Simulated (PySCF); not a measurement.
Gas-phase reaction: (H2SiO)3 → SiO(OH)2 + 2 H + 2 SiH

Energies from PySCF, thermal terms from the rigid-rotor harmonic-oscillator model, ideal gas at 1 bar. † marks an energy on the PBE0/def2-TZVP geometry and frequencies; other levels use their own. MP2 and CCSD(T) freeze the core. 6-31G* has spherical d functions here. Open shells (unrestricted): H (multiplicity 2), SiH (multiplicity 2, electronic degeneracy 4); the rest are closed-shell singlets. Spin-orbit splitting is ignored; it lowers the true energy and changes the entropy of SiH. (H2SiO)3, SiO(OH)2: computed as isolated molecules; such fragments, hydroxides, amides, oligomers or adducts are transient or little studied in the gas. MP2 isn't extrapolated to the basis-set limit; its ΔH°(298 K) is 1498.8 kJ in def2-SVP and 1565.7 kJ in def2-TZVPP. CCSD(T) isn't extrapolated to the basis-set limit. The harmonic model lacks anharmonicity and excited electronic states, which grow with temperature; levels with a mode under 35 cm⁻¹ are left out. Internal rotation in SiO(OH)2 is treated as a harmonic vibration of one conformer, which makes the entropy rough. Soft modes under 120 cm⁻¹ make the harmonic entropy rough for (H2SiO)3.

ΔH° and ΔS° at 298 K: BLYP/def2-TZVP† 1449 kJ, 566 J/K; CCSD(T)/def2-SVP† 1481 kJ, 566 J/K; HF/6-31G* 1387 kJ, 571 J/K; M06-2X/def2-TZVP† 1588 kJ, 566 J/K; MP2/def2-TZVPP† 1566 kJ, 566 J/K.

Problem. With the heat capacities included, give log10 K (1 bar) at 500, 1000, 1200, 1400, 2000 K from BLYP/def2-TZVP†, CCSD(T)/def2-SVP†, HF/6-31G*, M06-2X/def2-TZVP†, MP2/def2-TZVPP†.

Solution. 
```json
[
 {"T (K)": "500", "BLYP/def2-TZVP†": "-121.5", "CCSD(T)/def2-SVP†": "-124.9", "HF/6-31G*": "-114.8", "M06-2X/def2-TZVP†": "-136.1", "MP2/def2-TZVPP†": "-133.8"},
 {"T (K)": "1000", "BLYP/def2-TZVP†": "-45.5", "CCSD(T)/def2-SVP†": "-47.2", "HF/6-31G*": "-41.9", "M06-2X/def2-TZVP†": "-52.7", "MP2/def2-TZVPP†": "-51.6"},
 {"T (K)": "1200", "BLYP/def2-TZVP†": "-32.8", "CCSD(T)/def2-SVP†": "-34.2", "HF/6-31G*": "-29.8", "M06-2X/def2-TZVP†": "-38.9", "MP2/def2-TZVPP†": "-37.9"},
 {"T (K)": "1400", "BLYP/def2-TZVP†": "-23.8", "CCSD(T)/def2-SVP†": "-25.0", "HF/6-31G*": "-21.1", "M06-2X/def2-TZVP†": "-29.0", "MP2/def2-TZVPP†": "-28.2"},
 {"T (K)": "2000", "BLYP/def2-TZVP†": "-7.8", "CCSD(T)/def2-SVP†": "-8.6", "HF/6-31G*": "-5.7", "M06-2X/def2-TZVP†": "-11.4", "MP2/def2-TZVPP†": "-10.8"}
]
```
